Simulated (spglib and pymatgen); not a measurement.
ErCdAu in P-62m

Space group P-62m (No. 189); a = 7.639 Å, b = 7.639 Å, c = 3.933 Å, α = 90.00°, β = 90.00°, γ = 120.00°

| atom | site | symmetry | x | y | z |
|---|---|---|---|---|---|
| Er | 3f | m2m | 0.0000 | 0.5943 | 0.0000 |
| Cd | 3g | m2m | 0.7400 | 0.7400 | 0.5000 |
| Au | 2d | -6.. | 0.3333 | 0.6667 | 0.5000 |
| Au | 1a | -62m | 0.0000 | 0.0000 | 0.0000 |

In the conventional cell, repeated periodically, the Cd atom at (0.7400, 0.7400, 0.5000) of the first cell is removed; no atom relaxes.

Which space group has the crystal after this change?

Orthorhombic, point group mm2 (order 4, from 12), Pearson symbol oS16. (No energy is implied.) Sites in one of the equivalent settings:

Space group Amm2 (No. 38); a = 3.933 Å, b = 13.231 Å, c = 7.639 Å, α = β = γ = 90.00°

```tsv
atom	site	symmetry	x	y	z
Er	4d	m..	0.0000	0.2972	0.2972
Er	2a	mm2	0.0000	0.0000	0.4057
Cd	4e	m..	0.5000	0.1300	0.1300
Au	4e	m..	0.5000	0.1667	0.5000
Au	2a	mm2	0.0000	0.0000	0.0000
```

Structure: Materials Project mp-1206166, relaxed with DFT. Analysis: spglib and pymatgen, 0.01 Å.
